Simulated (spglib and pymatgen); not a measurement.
```yaml
crystal:
  lattice:
    - [4.27351, 0.00000, 0.00000]
    - [0.00000, 5.54170, 0.00000]
    - [0.00000, 0.00000, 4.63837]
  atoms:
    - { symbol: Cu, position: [0.50000, 0.73465, 0.15701] }
    - { symbol: Cu, position: [0.50000, 0.26535, 0.15701] }
    - { symbol: Cu, position: [0.00000, 0.26502, 0.83418] }
    - { symbol: Cu, position: [0.00000, 0.73498, 0.83418] }
    - { symbol: Cu, position: [0.00000, 0.50000, 0.33264] }
    - { symbol: Cu, position: [0.50000, 0.00000, 0.69388] }
    - { symbol: Sn, position: [0.00000, 0.00000, 0.32756] }
    - { symbol: Ge, position: [0.50000, 0.50000, 0.66352] }
```

### Question
Convert this structure to an XYZ file.

### Answer

```xyz
8
Lattice="4.2735 0.0000 0.0000 0.0000 5.5417 0.0000 0.0000 0.0000 4.6384" Properties=species:S:1:pos:R:3 pbc="T T T"
Cu     2.1368     4.0712     0.7283
Cu     2.1368     1.4705     0.7283
Cu     0.0000     1.4687     3.8692
Cu     0.0000     4.0730     3.8692
Cu     0.0000     2.7709     1.5429
Cu     2.1368     0.0000     3.2185
Sn     0.0000     0.0000     1.5193
Ge     2.1368     2.7709     3.0777
```

Coordinates from mp-1225733 of the Materials Project (computed, not measured). Analysis: spglib and pymatgen, 0.01 Å.
